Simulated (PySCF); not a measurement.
Gas-phase reaction: InCl + Br2 + HBr ⇌ InBr3 + HCl

Energies from PySCF (xtb for GFN2), thermal terms from the rigid-rotor harmonic-oscillator model, ideal gas at 1 bar. † marks an energy on the PBE0/def2-TZVP geometry and frequencies; other levels use their own. All species are closed-shell singlets. In: scalar-relativistic def2 core potential, no spin-orbit coupling. Br: all electrons, no relativistic terms. The harmonic model lacks anharmonicity and excited electronic states, which grow with temperature; levels with a mode under 35 cm⁻¹ are left out. Soft modes under 120 cm⁻¹ make the harmonic entropy rough for InBr3.

```csv
level,"ΔE electronic, kJ","ΔH°(298 K), kJ","ΔS°(298 K), J/K","ΔG°(600 K), kJ"
BLYP/def2-TZVP†,-208,-203,-130,-126
GFN2-xTB,-164,-160,-123,-87
M06-2X/def2-TZVP†,-297,-293,-130,-216
PBE0/def2-QZVP†,-271,-267,-130,-189
PBE0/def2-SVP†,-269,-264,-130,-187
r2SCAN/def2-TZVP†,-285,-280,-130,-203
```
ΔH° is lowest at M06-2X/def2-TZVP† and highest at GFN2-xTB. No reference value is set beside these.
